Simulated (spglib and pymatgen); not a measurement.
Space group P-1 (No. 2); a = 5.1042 Å, b = 7.5581 Å, c = 10.4399 Å, α = 90.51°, β = 100.56°, γ = 107.65°

| atom | site | symmetry | x | y | z |
|---|---|---|---|---|---|
| K | 2i | 1 | 0.4032 | 0.0363 | 0.3117 |
| Sb | 2i | 1 | 0.0520 | 0.4700 | 0.1920 |
| Mo | 2i | 1 | 0.6425 | 0.7556 | 0.0734 |
| Mo | 2i | 1 | 0.2121 | 0.3646 | 0.5400 |
| O | 2i | 1 | 0.1343 | 0.3789 | 0.7131 |
| O | 2i | 1 | 0.1030 | 0.0406 | 0.8546 |
| O | 2i | 1 | 0.1359 | 0.6742 | 0.5534 |
| O | 2i | 1 | 0.4946 | 0.1902 | 0.0823 |
| O | 2i | 1 | 0.8036 | 0.5725 | 0.0336 |
| O | 2i | 1 | 0.3591 | 0.7080 | 0.1740 |
| O | 2i | 1 | 0.2657 | 0.1483 | 0.5385 |
| O | 2i | 1 | 0.3718 | 0.4688 | 0.3852 |

**Question.** Generate every atomic position in the conventional cell.

**Answer.** 24 atoms, in fractional coordinates:

```
atom       x       y       z
----  ------  ------  ------
K     0.4032  0.0363  0.3117
K     0.5968  0.9637  0.6883
Sb    0.0520  0.4700  0.1920
Sb    0.9480  0.5300  0.8080
Mo    0.3575  0.2444  0.9266
Mo    0.6425  0.7556  0.0734
Mo    0.2121  0.3646  0.5400
Mo    0.7879  0.6354  0.4600
O     0.1343  0.3789  0.7131
O     0.8657  0.6211  0.2869
O     0.1030  0.0406  0.8546
O     0.8970  0.9594  0.1454
O     0.1359  0.6742  0.5534
O     0.8641  0.3258  0.4466
O     0.4946  0.1902  0.0823
O     0.5054  0.8098  0.9177
O     0.1964  0.4275  0.9664
O     0.8036  0.5725  0.0336
O     0.3591  0.7080  0.1740
O     0.6409  0.2920  0.8260
O     0.2657  0.1483  0.5385
O     0.7343  0.8517  0.4615
O     0.3718  0.4688  0.3852
O     0.6282  0.5312  0.6148
```

The structure is the DFT-relaxed one (GGA, GGA+U or r2SCAN) of Materials Project entry mp-618807. Worked out with spglib and pymatgen to 0.01 Å.
